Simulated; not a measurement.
# A ZnS/MgS heterostructure: alignment and tunnelling, part 3 of 4

Is the second crystal in ZnS/MgS a barrier for electrons, for holes, or both? The lead is ZnS zinc blende(111) and the layer set into it MgS zinc blende(111), on a common net of side 3.942 Å (+2.3 % and -2.2 % against typed lattice constants near PBE's). Layer spacings come from each crystal relaxed along the normal on that net, and the joins take the mean spacing. The first steps treat the bulk crystals alone. r2SCAN has lattice constants of its own, so the true strain differs.

r2SCAN DFT, plane waves, PAW files (the session's first sound run).

So far, slowest decay in the lead, at its filling level (Å⁻¹): step 6 (T(E) of the stack, stack ZnS 12 / MgS 2, barrier thickness …) 0.166.

## 7. T(E) of the stack, stack ZnS 12 / MgS 6, barrier thickness 9.87 Å

Level of this step: r2SCAN DFT, plane waves, PAW files; ballistic transmission by layer matching, the first crystal as both leads.

System of this step: ZnS (12) / MgS (6). The cell holds 18 atoms: 9 S, 6 Zn and 3 Mg. Cell: a = 3.942 Å, b = 3.942 Å, c = 28.213 Å, α = 90.0°, β = 90.0°, γ = 120.0°. Regions: 0: ZnS, 12 atoms (6 S and 6 Zn); 1: MgS, 6 atoms (3 S and 3 Mg). The structure's axis is c.

A thicker layer on the same net, with the same lead.

Contents of input.yaml:

```yaml
crystal:
  lattice:
    - [3.942, 0.0, 0.0]
    - [-1.971, 3.4138721417, 0.0]
    - [0.0, 0.0, 28.2126796064]
  atoms:
    - { symbol: S, position: [0.0, 0.0, 0.0] }
    - { symbol: Zn, position: [0.3333333333, 0.6666666667, 0.0251107076] }
    - { symbol: S, position: [0.3333333333, 0.6666666667, 0.1080567018] }
    - { symbol: Zn, position: [0.6666666667, 0.3333333333, 0.1331674095] }
    - { symbol: S, position: [0.6666666667, 0.3333333333, 0.2161134037] }
    - { symbol: Zn, position: [0.0, 0.0, 0.2412241113] }
    - { symbol: S, position: [0.0, 0.0, 0.3241701055] }
    - { symbol: Zn, position: [0.3333333333, 0.6666666667, 0.3492808132] }
    - { symbol: S, position: [0.3333333333, 0.6666666667, 0.4322268074] }
    - { symbol: Zn, position: [0.6666666667, 0.3333333333, 0.457337515] }
    - { symbol: S, position: [0.6666666667, 0.3333333333, 0.5402835092] }
    - { symbol: Zn, position: [0.0, 0.0, 0.5653942169] }
    - { symbol: S, position: [0.0, 0.0, 0.6502270014] }
    - { symbol: Mg, position: [0.3333333333, 0.6666666667, 0.6807273562] }
    - { symbol: S, position: [0.3333333333, 0.6666666667, 0.767446931] }
    - { symbol: Mg, position: [0.6666666667, 0.3333333333, 0.7979472859] }
    - { symbol: S, position: [0.6666666667, 0.3333333333, 0.8846668607] }
    - { symbol: Mg, position: [0.0, 0.0, 0.9151672155] }
kpoints:
  mp_grid: { grid: [8, 8, 1] }
scf:
  occupations: { method: fixed }
  max_iter: 120
hamiltonian:
  xc: r2scan
output:
  eigenvalues: true
  transmission:
    leads: [[5, 7]]
    kpoints: [[0.0, 0.0]]
    e_range: [-1.5, 4.3]
    de: 0.07
  write_potential: true
  write_density: true
  volumetric_format: npy
  elf: true
```

On the command line:

```console
$ dft run input.yaml --threads 4 --pin off --max-ram 8192MiB --backend cpu --events-out ev --progress --plain --runs-dir out
```

Numbers of over 12 decimals in the logs are rounded to 6 here.

Log:

```text
[...]
Crystal: 18 atoms, lattice volume = 379.672 Å³
Basis set: ecut = 500 eV, 9553 PW (Γ), exchange–correlation on 120×120×864 points (64 copies of the dense FFT grid, shifted against one another)
Bands: 96, of which v1, the nominal top of the filled ones, is band 78 counted from 1 (77 counted from 0)
Symmetry: 6 space group operations
[...]
k-points: 10 of 64 (time reversal used)
[...]
SCF iter   1: F=—  HF=-33906.842398 eV  |F-HF|=—  |Δ(HF+E_count)|=         —  Δρ=1.28e-2  dr2=3.07e-1  dr2_τ=5.58e-2  ethr=1.77e-3  ⟨swp⟩=4.5  Hψ=3066  notcnv=0  defer=138
[...]
SCF iter   9: F=-33906.902464 eV  HF=-33906.902464 eV  |F-HF|=7.51e-9  |Δ(HF+E_count)|=   1.03e-7  Δρ=2.17e-6  dr2=1.76e-8  dr2_τ=7.75e-10  ethr=6.41e-11  ⟨swp⟩=16.7  Hψ=5344  notcnv=0
SCF 1 converged in 9 iterations: F = -33906.902464 eV  dr2 = 1.76e-8
[...]
transmission: 5 of 40 steps passed
transmission: 13 of 40 steps passed
[...]
transmission: 40 of 40 steps passed
SCF converged after 9 iterations
Free energy (F): -33906.902464 eV
[...]
Internal energy: -33906.902464 eV  (E = F + TS)
E sigma→0 (E₀):  -33906.902464 eV
Fermi energy:    4.512709 eV
[...]
--- Band table (eV; the first three rows and the last of 10) ---
  k-point 0: bands = [... 74 lower, 4.2961, 4.4395, 4.4395, 4.5127, 7.1180, 7.5793, 7.8296, 7.9168, ... 14 higher]
  k-point 1: bands = [... 74 lower, 4.1031, 4.1762, 4.3281, 4.4425, 7.8702, 8.1892, 8.4250, 8.5659, ... 14 higher]
  k-point 2: bands = [... 74 lower, 3.8756, 3.8990, 4.0571, 4.1558, 8.5938, 8.8284, 8.9503, 9.0829, ... 14 higher]
  k-point 9: bands = [... 74 lower, 3.1525, 3.2481, 3.3450, 3.4048, 9.1745, 9.6265, 9.7331, 9.8452, ... 14 higher]
--- Transmission ---
  basis      : 139 plane waves across, 40 finite elements along
  points     : 1, as listed
[...]
channels       : 0.000000e0 a spin
[...]
slowest decay  : 0.1663 /Å at (0.0000, 0.0000)
  junction   : crystal 0 to crystal 0, 8.33 to 33.49 Å
    transmission   : 0.000000e0 a spin
[...]
```

Wall time 57 s (4 threads of Arm Neoverse N1, shared host); peak memory 1.9 GiB; 3.7 min of CPU time.

Numbers from this step:

```yaml
free_energy: -33906.9025 eV
fermi_energy: 4.513 eV
gap_on_the_k_mesh: 2.605 eV
potential_step_in_the_lower_lead: 27.5 meV
```

One spin. Transmission, mean over the listed wavevectors against energy, zero at the highest filled level on the SCF mesh:

```tsv
energy (eV)	transmission, mean over the listed wavevectors
-1.5000	0.777
-1.2200	0.509
-1.0100	0.356
-0.7300	1.66
-0.5200	0.163
-0.2400	0.0944
-0.0300	0.0555
0.2500	0
0.5300	0
0.7400	0
1.0200	0
1.2300	0
1.5100	0
1.7200	0
2.0000	0
2.2800	0
2.4900	0.0148
2.7700	0.140
2.9800	0.191
3.1200	0.201
3.2600	0.184
3.4700	0.0729
3.7500	0
4.0300	0
```

Electrostatic potential energy in the ca plane at fractional y = 0.000, with atoms of S and Zn and Mg within 0.2 Å of it. With pseudopotentials it is smooth inside the atoms' cores, unlike the true potential.

Ten even steps from '0' (-32 eV) to '9' (10 eV), each cell a mean:
```
99999999999851002773010589999999999999872001
99999999999974236897324899999999999999986436
99999999999998889999888999999999999999998888
99998889999999999999999889999998889999999999
99988888999989999999998888999988888999999999
99998889999999999999998888999988888999999999
99999999999999999999999999999999999999999889
99999999999987568998767899999999999999987767
99999999999862014885101699999999999999974104
99999999999840002772120489999999999999861001
```
Columns run along c (16.0 Å, from fractional 0.38 to 0.95 of the cell; values clipped at the 3rd and 97th percentile), rows up along a (3.9 Å). Atoms in or near the plane, at fractional coordinates: Zn at (0.57, 0.00), S at (0.65, 0.00), Mg at (0.92, 0.00).

ELF in the ca plane at fractional y = 0.000, with atoms of S and Zn and Mg within 0.2 Å of it. It is the smooth field of the valence electrons, not physical close to the nuclei.

Ten even steps from '0' (0.00) to '9' (0.87), each cell a mean:
```
27983000000000011100027962598400000000001110
99961001111000011111126999997300011100001111
88630023443100134321113688864101344321013442
43211246764211357764100234321113677421125677
11111368874211367875200011111125787531125788
21111257864211367875200012111124787531125787
65320135653211246542111466642112566421014565
99841012322100122211115899985200123210002221
69972000000000011100127986898300000000001110
05984000000000012000027950388510000000001110
```
Columns run along c (16.0 Å, from fractional 0.00 to 0.57 of the cell), rows up along a (3.9 Å). Atoms in or near the plane, at fractional coordinates: S at (0.00, 0.00), Zn at (0.24, 0.00), S at (0.32, 0.00), Zn at (0.57, 0.00).

Valence density in the ca plane at fractional y = 0.000, with atoms of S and Zn and Mg within 0.2 Å of it. It is the smooth field of the valence electrons, not physical close to the nuclei.

Values in units of 1e0 e/Å³, 6 rows by 16 columns, each cell a mean:
```
0.9 0.2 0.0 0.0 0.0 0.1 4.5 3.3 0.7 0.9 0.3 0.0 0.0 0.0 0.0 2.0
0.4 0.1 0.1 0.2 0.1 0.1 0.3 0.2 0.2 0.4 0.1 0.1 0.2 0.1 0.1 0.3
0.2 0.1 0.2 0.4 0.1 0.2 0.3 0.1 0.1 0.1 0.1 0.1 0.4 0.2 0.1 0.3
0.2 0.1 0.2 0.3 0.1 0.1 0.2 0.1 0.1 0.2 0.1 0.1 0.3 0.2 0.1 0.3
0.6 0.1 0.1 0.1 0.0 0.1 0.5 0.4 0.3 0.7 0.2 0.1 0.1 0.1 0.1 0.3
0.8 0.2 0.0 0.0 0.0 0.1 8.8 6.3 0.8 0.8 0.3 0.0 0.0 0.0 0.0 3.7
```
Columns run along c (16.0 Å, from fractional 0.00 to 0.57 of the cell), rows up along a (3.9 Å). Atoms in or near the plane, at fractional coordinates: S at (0.00, 0.00), Zn at (0.24, 0.00), S at (0.32, 0.00), Zn at (0.57, 0.00).

At the listed wavevectors the lead's channels close after +0.18 eV and open again at +2.49 eV (grid energies). At +2.69 eV, 0.2 eV over the upper of these grid energies, the mean transmission is 0.11, and at -0.02 eV it is 0.053. In the worse lead the potential repeats within 28 meV, which the program flags as too much for a lead, so a field runs through the lead, as a polar stacking gives, or the lead is short.

## 8. T(E) of the stack, stack ZnS 12 / MgS 8, barrier thickness 13.18 Å

System of this step: ZnS (12) / MgS (8). The cell holds 20 atoms: 10 S, 6 Zn and 4 Mg. Its edges and angles: a = 3.942 Å, b = 3.942 Å, c = 31.602 Å, α = 93.6°, β = 86.4°, γ = 120.0°. Regions: 0: ZnS, 12 atoms (6 S and 6 Zn); 1: MgS, 8 atoms (4 S and 4 Mg). The structure's axis is c.

A thicker layer on the same net, with the same lead.

Contents of input.yaml:

```yaml
crystal:
  lattice:
    - [3.942, 0.0, 0.0]
    - [-1.971, 3.4138721417, 0.0]
    - [1.971, -1.1379573806, 31.5197679247]
  atoms:
    - { symbol: S, position: [0.0, 0.0, 0.0] }
    - { symbol: Zn, position: [0.3258413117, 0.6741586883, 0.0224760649] }
    - { symbol: S, position: [0.3010935749, 0.6989064251, 0.0967192752] }
    - { symbol: Zn, position: [0.6269348866, 0.3730651134, 0.1191953401] }
    - { symbol: S, position: [0.6021871499, 0.3978128501, 0.1934385504] }
    - { symbol: Zn, position: [-0.0719715384, 0.0719715384, 0.2159146153] }
    - { symbol: S, position: [-0.0967192752, 0.0967192752, 0.2901578256] }
    - { symbol: Zn, position: [0.2291220365, 0.7708779635, 0.3126338905] }
    - { symbol: S, position: [0.2043742997, 0.7956257003, 0.3868771009] }
    - { symbol: Zn, position: [0.5302156114, 0.4697843886, 0.4093531658] }
    - { symbol: S, position: [0.5054678746, 0.4945321254, 0.4835963761] }
    - { symbol: Zn, position: [-0.1686908137, 0.1686908137, 0.506072441] }
    - { symbol: S, position: [-0.1940014925, 0.1940014925, 0.5820044775] }
    - { symbol: Mg, position: [0.130231766, 0.869768234, 0.6093047019] }
    - { symbol: S, position: [0.1043581451, 0.8956418549, 0.6869255647] }
    - { symbol: Mg, position: [0.4285914036, 0.5714085964, 0.7142257891] }
    - { symbol: S, position: [0.4027177827, 0.5972822173, 0.7918466518] }
    - { symbol: Mg, position: [-0.2730489588, 0.2730489588, 0.8191468763] }
    - { symbol: S, position: [-0.2989225797, 0.2989225797, 0.896767739] }
    - { symbol: Mg, position: [0.0253106788, 0.9746893212, 0.9240679635] }
kpoints:
  mp_grid: { grid: [8, 8, 1] }
scf:
  occupations: { method: fixed }
  max_iter: 120
hamiltonian:
  xc: r2scan
output:
  eigenvalues: true
  transmission:
    leads: [[5, 7]]
    kpoints: [[0.0, 0.0]]
    e_range: [-1.5, 4.3]
    de: 0.07
  write_potential: true
  write_density: true
  volumetric_format: npy
```

Log:

```text
[...]
Crystal: 20 atoms, lattice volume = 424.177 Å³
Basis set: ecut = 500 eV, 10711 PW (Γ), exchange–correlation on 120×120×960 points (64 copies of the dense FFT grid, shifted against one another)
Bands: 106, of which v1, the nominal top of the filled ones, is band 86 counted from 1 (85 counted from 0)
Symmetry: 2 space group operations
k-points: 21 of 64 (time reversal used)
[...]
k-point 20: bands = [... 82 lower, 3.3306, 3.4557, 3.6432, 3.6994, 8.0781, 8.3388, 8.3631, 8.4770, ... 16 higher]
--- Transmission ---
  basis      : 139 plane waves across, 44 finite elements along
  points     : 1, as listed
[...]
channels       : 0.000000e0 a spin
[...]
slowest decay  : 0.1662 /Å at (0.0000, 0.0000)
  junction   : crystal 0 to crystal 0, 8.33 to 36.80 Å
    transmission   : 0.000000e0 a spin
[...]
[key lines of the parts left out:]
SCF converged after 9 iterations
Free energy (F): -36742.407920 eV
Fermi energy:    4.413304 eV
```

Wall time 2.2 min (4 threads); peak memory 2.5 GiB; 8.5 min of CPU time.

One spin. The transmission, mean over the listed wavevectors by energy, zero at the highest filled level on the SCF mesh:

```tsv
energy (eV)	transmission, mean over the listed wavevectors
-1.5000	0.988
-1.2200	0.693
-1.0100	0.340
-0.8000	1.91
-0.7300	0.714
-0.5200	0.0671
-0.2400	0.0296
-0.0300	0.0151
0.2500	0
0.5300	0
0.7400	0
1.0200	0
1.2300	0
1.5100	0
1.7200	0
2.0000	0
2.2800	0
2.4900	0.00182
2.7700	0.0360
2.9800	0.0590
3.2600	0.0709
3.4700	0.0343
3.7500	0
4.0300	0
```

At the listed wavevectors the lead's channels close after +0.18 eV and open again at +2.49 eV (grid energies). At +2.69 eV, 0.2 eV over the upper of these grid energies, the mean transmission is 0.026, and at -0.02 eV it is 0.015. In the worse lead the potential repeats within 33 meV, which the program flags as too much for a lead, so a field runs through the lead, as a polar stacking gives, or the lead is short.

## 9. Transmission through the layer, stack ZnS 12 / MgS 10, barrier thickness 16.48 Å

System of this step: ZnS (12) / MgS (10). The cell holds 22 atoms: 11 S, 6 Zn and 5 Mg. Cell: a = 3.942 Å, b = 3.942 Å, c = 34.901 Å, α = 86.8°, β = 93.2°, γ = 120.0°. Regions: 0: ZnS, 12 atoms (6 S and 6 Zn); 1: MgS, 10 atoms (5 S and 5 Mg). The structure's axis is c.

A thicker layer on the same net, with the same lead.

Contents of input.yaml:

```yaml
crystal:
  lattice:
    - [3.942, 0.0, 0.0]
    - [-1.971, 3.4138721417, 0.0]
    - [-1.971, 1.1379573806, 34.8268562431]
  atoms:
    - { symbol: S, position: [0.0, 0.0, 0.0] }
    - { symbol: Zn, position: [0.3401139276, 0.6598860724, 0.0203417829] }
    - { symbol: S, position: [0.362511669, 0.637488331, 0.0875350071] }
    - { symbol: Zn, position: [0.7026255967, 0.2973744033, 0.10787679] }
    - { symbol: S, position: [0.7250233381, 0.2749766619, 0.1750700142] }
    - { symbol: Zn, position: [0.0651372657, -0.0651372657, 0.1954117971] }
    - { symbol: S, position: [0.0875350071, -0.0875350071, 0.2626050213] }
    - { symbol: Zn, position: [0.4276489347, 0.5723510653, 0.2829468042] }
    - { symbol: S, position: [0.4500466761, 0.5499533239, 0.3501400284] }
    - { symbol: Zn, position: [0.7901606038, 0.2098393962, 0.3704818113] }
    - { symbol: S, position: [0.8125583452, 0.1874416548, 0.4376750355] }
    - { symbol: Zn, position: [0.1526722728, -0.1526722728, 0.4580168184] }
    - { symbol: S, position: [0.1755795004, -0.1755795004, 0.5267385013] }
    - { symbol: Mg, position: [0.5171487837, 0.4828512163, 0.5514463512] }
    - { symbol: S, position: [0.5405654976, 0.4594345024, 0.6216964927] }
    - { symbol: Mg, position: [0.8821347809, 0.1178652191, 0.6464043427] }
    - { symbol: S, position: [0.9055514947, 0.0944485053, 0.7166544842] }
    - { symbol: Mg, position: [0.2471207781, -0.2471207781, 0.7413623342] }
    - { symbol: S, position: [0.2705374919, -0.2705374919, 0.8116124757] }
    - { symbol: Mg, position: [0.6121067752, 0.3878932248, 0.8363203257] }
    - { symbol: S, position: [0.6355234891, 0.3644765109, 0.9065704672] }
    - { symbol: Mg, position: [0.9770927724, 0.0229072276, 0.9312783172] }
kpoints:
  mp_grid: { grid: [8, 8, 1] }
scf:
  occupations: { method: fixed }
  max_iter: 120
hamiltonian:
  xc: r2scan
output:
  eigenvalues: true
  dos: { projected: true, e_range: [-5, 7], de: 0.05 }
  transmission:
    leads: [[5, 7]]
    kpoints: [[0.0, 0.0]]
    e_range: [-1.5, 4.3]
    de: 0.07
  write_potential: true
  write_density: true
  volumetric_format: npy
checkpoint:
  write: b10.run
  compress: false
  write_wavefunctions: false
```

Log:

```text
[...]
Crystal: 22 atoms, lattice volume = 468.682 Å³
Basis set: ecut = 500 eV, 11815 PW (Γ), exchange–correlation on 120×120×1024 points (64 copies of the dense FFT grid, shifted against one another)
Bands: 116, of which v1, the nominal top of the filled ones, is band 94 counted from 1 (93 counted from 0)
Symmetry: 2 space group operations
k-points: 21 of 64 (time reversal used)
[...]
k-point 20: bands = [... 90 lower, 3.3305, 3.3971, 3.5831, 3.6199, 7.9917, 8.2290, 8.2644, 8.4056, ... 18 higher]
--- Transmission ---
  basis      : 139 plane waves across, 49 finite elements along
  points     : 1, as listed
[...]
channels       : 0.000000e0 a spin
[...]
slowest decay  : 0.1662 /Å at (0.0000, 0.0000)
  junction   : crystal 0 to crystal 0, 8.33 to 40.11 Å
    transmission   : 0.000000e0 a spin
[...]
[key lines of the parts left out:]
SCF converged after 9 iterations
Free energy (F): -39577.913376 eV
Fermi energy:    4.337542 eV
```

Run time: 2.7 min. Hardware: 4 threads; peak memory 2.8 GiB.

One spin. Table of transmission, mean over the listed wavevectors by energy, zero at the highest filled level on the SCF mesh:

```tsv
energy (eV)	transmission, mean over the listed wavevectors
-1.50	0.714
-1.29	0.961
-1.22	0.973
-1.08	0.620
-0.94	0.264
-0.73	1.27
-0.52	0.0279
-0.31	0.0118
-0.10	0.00532
-0.03	0.00397
0.11	0.00165
0.25	0
0.46	0
0.67	0
0.88	0
1.09	0
1.30	0
1.44	0
1.65	0
1.86	0
2.07	0
2.28	0
2.49	2.9e-4
2.63	0.00434
2.84	0.0116
3.05	0.0205
3.26	0.0274
3.47	0.0176
3.68	0
3.82	0
4.03	0
4.24	0
```

At the listed wavevectors the lead's channels close after +0.18 eV and open again at +2.49 eV (grid energies). At +2.69 eV, 0.2 eV over the upper of these grid energies, the mean transmission is 0.0062, and at -0.02 eV it is 0.0038. In the worse lead the potential repeats within 37 meV, which the program flags as too much for a lead, so a field runs through the lead, as a polar stacking gives, or the lead is short.

## 10. The series together

Times are for 4 threads of Arm Neoverse N1, shared host. The runs compared:

```tsv
no.	barrier thickness (Å)	potential step in the lower lead (meV)	time	memory (GiB)
1	3.25	10	72 s	1.5
2	9.87	27.5	57 s	1.9
3	13.18	32.9	2.2 min	2.5
4	16.48	37.1	2.7 min	2.8
```

The runs together. The transmission, mean over the listed wavevectors by energy, zero at the highest filled level on the SCF mesh:

```tsv
energy (eV)	3.25	9.87	13.18	16.48
-1.50	0.760	0.777	0.988	0.714
-1.29	0.763	0.571	0.827	0.961
-1.01	1.61	0.356	0.340	0.411
-0.94	2.06	0.360	0.268	0.264
-0.80	1.65	1.26	1.91	0.877
-0.59	1.27	0.207	0.0961	0.0468
-0.38	0.993	0.123	0.0440	0.0155
-0.10	0.599	0.0687	0.0194	0.00532
-0.03	0.524	0.0555	0.0151	0.00397
0.11	0	0.0236	0.00651	0.00165
0.32	0	0	0	0
0.60	0	0	0	0
0.81	0	0	0	0
1.02	0	0	0	0
1.23	0	0	0	0
1.51	0	0	0	0
1.72	0	0	0	0
1.93	0	0	0	0
2.14	0	0	0	0
2.42	0.620	0	0	0
2.63	0.932	0.0864	0.0192	0.00434
2.84	0.962	0.161	0.0442	0.0116
3.05	0.971	0.198	0.0651	0.0205
3.12	0.971	0.201	0.0698	0.0235
3.33	0.850	0.142	0.0579	0.0238
3.54	0.586	0.0548	0.0290	0.0171
3.75	0	0	0	0
4.03	0	0	0	0
4.24	0	0	0	0
```

## 11. Band offsets

This step: Band offsets by the line-up of averaged potentials, r2SCAN DFT, plane waves, PAW files.

The middles of both crystals in the thickest stack are taken as bulk-like. The averaged potential there ties each bulk run's band edges to one scale.

Contents of align.yaml:

```yaml
offset:
  left: { bulk: { run: ZnS.run }, window: [5.362, 11.459], period: 3.0486 }
  right: { bulk: { run: MgS.run }, window: [23.012, 28.506], period: 3.3071 }
  interface: { run: b10.run, axis: 3 }
```

On the command line:

```console
$ dft align-bands align.yaml -- --threads 4 --pin off
```

Log:

```text
valence offset -0.829 eV, conduction offset +1.057 eV (right less left)
  left: levels by r2scan on the potential of r2scan; from 5.36 to 11.46 Å its average varies by 0.0741 eV and climbs by +0.0741; the bulk's density to 0.00 %
  right: levels by r2scan on the potential of r2scan; from 23.01 to 28.51 Å its average varies by 0.0831 eV and climbs by -0.0831; the bulk's density to 0.00 %
  line-up +0.2568 eV
  of the cell's run: the potential's macroscopic average varies by 0.0741 eV from 5.362 to 11.459 Å, more than 0.03 eV: the crystal is too thin there to have an interior, or the window reaches out of it, or the period is not the layers'; the potential's macroscopic average varies by 0.0831 eV from 23.012 to 28.506 Å, more than 0.03 eV: the crystal is too thin there to have an interior, or the window reaches out of it, or the period is not the layers'
```

Wall time 0.15 s (4 threads).

Numbers from this step:

| Property | Result |
| --- | --- |
| valence-band offset | -0.8291 eV |
| conduction-band offset | 1.057 eV |
| line-up of the mean potentials | 0.2568 eV |
| climb of the potential across the left window | 0.07405 eV |
| climb of the potential across the right window | -0.08311 eV |

The valence offset is -0.83 eV. The program warns that the averaged potential varies by up to 0.083 eV inside a window, over its limit of 0.03 eV, so these middles are not quite bulk-like. The climbs have opposite signs, a built-in field, so the offset depends on where the windows lie. By hand: the valence edge lies +1.908 eV from the mean potential in the first crystal and +0.822 eV in the second, and the means differ by +0.257 eV across the join, so the offset is (+0.822) − (+1.908) + (+0.257) = -0.829 eV.

## 12. The alignment as a diagram

This step: Band alignment, r2SCAN DFT, plane waves, PAW files.

No new run: the edges on one scale.

The band alignment (eV, zero at the valence edge of the left side):

```tsv
	conduction bottom	valence top
ZnS (r2SCAN)	2.28	0.00
MgS (r2SCAN)	3.34	-0.83
```

(Part 3 of 4 ends here.)

[Logs are printed without paths, hosts, clocks, repeated set-up lines and the standing remarks that a program may print on its own settings, such as how far it seeks lower states.]

[Hosts, paths, dates, database ids (printed as entryN), source tags and the programs' standing remarks are cut or masked in the printed files.]
